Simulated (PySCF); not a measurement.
Computed properties of In(OH)2(NH2) (H₄InNO₂), SMILES [NH2][In]([OH])[OH]

H₄InNO₂, SMILES [OH][In]([NH2])[OH]. Geometry optimised at B3LYP-D3(BJ)/def2-SVP. The def2 effective core potentials stand for the cores of In; spin–orbit coupling is left out. Other conformers were not sampled. All values are computed for the isolated molecule unless a solvent is named; none is compared with measurement here.

**Structure.** All 18 harmonic modes at B3LYP-D3(BJ)/def2-SVP (PySCF) are real, so it is a minimum. With heavy atoms numbered as in [In:1]([OH:2])([OH:4])[NH2:6], the shortest bond between them is In1–O4 at 2.004 Å and the longest In1–N6 at 2.046 Å.

**Vibrations.** The strongest infrared lines (harmonic, unscaled, degenerate partners summed) lie at 478 cm⁻¹ (110 km/mol, N 51 %, H 44 %), 285 cm⁻¹ (97 km/mol, H 92 %), 842 cm⁻¹ (95 km/mol, H 92 %). The softest mode is at 110 cm⁻¹ and the zero-point energy is 31.6 kcal/mol.

**Electronic structure.** B3LYP/def2-TZVP (PySCF) places the frontier levels at -7.42 and -1.99 eV, a gap of 5.43 eV, and gives a dipole moment of 2.38 D and a mean polarisability of 50.1 bohr³.

**Excitations.** TDDFT-CAM-B3LYP/def2-SVPD (PySCF) has S1 at 4.92 eV (252 nm, f = 0.044, weak); the most intense of the 10 singlets computed lies at 7.47 eV (f = 0.14). T1 (TDA) is at 4.21 eV. No vertical singlet excitation falls in the visible range (under 3.1 eV).
